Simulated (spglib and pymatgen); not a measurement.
Space group P6/mmm (No. 191); a = b = 4.908 Å, c = 6.872 Å, α = β = 90.00°, γ = 120.00°

```csv
atom,site,symmetry,x,y,z
Er,1b,6/mmm,0.0000,0.0000,0.5000
Er,1a,6/mmm,0.0000,0.0000,0.0000
Ni,2c,-6m2,0.3333,0.6667,0.0000
Ni,6i,2mm,0.5000,0.5000,0.2910
B,2d,-6m2,0.3333,0.6667,0.5000
```

Problem. Generate every atomic position in the conventional cell.

Solution. 12 atoms, in fractional coordinates:

| atom | x | y | z |
|---|---|---|---|
| Er | 0.0000 | 0.0000 | 0.5000 |
| Er | 0.0000 | 0.0000 | 0.0000 |
| Ni | 0.3333 | 0.6667 | 0.0000 |
| Ni | 0.6667 | 0.3333 | 0.0000 |
| Ni | 0.0000 | 0.5000 | 0.2910 |
| Ni | 0.0000 | 0.5000 | 0.7090 |
| Ni | 0.5000 | 0.0000 | 0.2910 |
| Ni | 0.5000 | 0.0000 | 0.7090 |
| Ni | 0.5000 | 0.5000 | 0.2910 |
| Ni | 0.5000 | 0.5000 | 0.7090 |
| B | 0.3333 | 0.6667 | 0.5000 |
| B | 0.6667 | 0.3333 | 0.5000 |

Coordinates from mp-12965 of the Materials Project (computed, not measured). (spglib and pymatgen; tolerance 0.01 Å.)
